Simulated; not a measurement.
Consider the formation energy of CoO (R-3m) from the elements. Reaction: Co (hcp) + 1/2 O2 (gas) → CoO (R-3m). A negative value means that the right-hand side lies lower. The value is per atom of the solid.

CoO (R-3m), 4 atoms in the cell; metallic (partly filled levels) with PBE; spin state with PBE: moments up on 1 and down on 1 atoms, net moment 0.0 μB a cell, k-point mesh 14×14×14 on the run's own vectors.
```
CELL_PARAMETERS angstrom
     -1.41369     2.44858     0.00000
     -2.82738     0.00000     0.00000
     -1.41369     0.81619     5.33766
ATOMIC_POSITIONS crystal
  Co 0.00000 0.00000 0.00000
  O  0.75000 0.75000 0.75000
  Co 0.50000 0.50000 0.50000
  O  0.25000 0.25000 0.25000
```
Directions of the spins with PBE, in the order of the atoms (0 for none): + 0 - 0.

Co (hcp, P6₃/mmc), 2 atoms in the cell; spin state with PBE: parallel moments, net moment 3.2 μB a cell, k-point mesh 30×30×16 on the run's own vectors. Conventional cell: a = b = 2.4934 Å, c = 4.0370 Å, α = β = 90.00°, γ = 120.00°.

An isolated O2 molecule (triplet) in a box of 11 × 11 × 13 Å.

Computed with an electronic-structure code (plane waves, PAW), its PAW set soft_1, cutoff 420 eV, 500 eV for r2SCAN. The structures are at rest with PBE; other levels are single points on them. Neutral cells; Fermi-Dirac smearing of at most 0.10 eV in the solids, energies taken to zero width. The lattices are those relaxed with PBE, so at other levels the solids can be strained, which adds to the spread. A dispersion term (D3(BJ), or D4 for r2SCAN) was computed beside these levels and is taken off wherever the name lacks it. Space groups of crystals are read within 0.01 Å. Static lattices, no vibrational contributions. The d electrons get no Hubbard U. No search over spin orders was made beyond those shown. The state moves with the level: Co (hcp) has a net moment of 3.5 μB with r2SCAN and 3.2 μB with PBE.

Problem. Predict the value from PBE.

Solution. -0.60 eV/atom, for Co (hcp) + 1/2 O2 (gas) → CoO (R-3m).

Problem. How does the value move with the functional?

Solution. 
```json
[
 {"Method": "r2SCAN", "value (eV/atom)": "-1.02", "less PBE": "-0.42"}
]
```

The levels shown span 0.42 eV/atom, from r2SCAN (-1.02) to PBE (-0.60).

The program is a quantum-chemistry and plane-wave code.
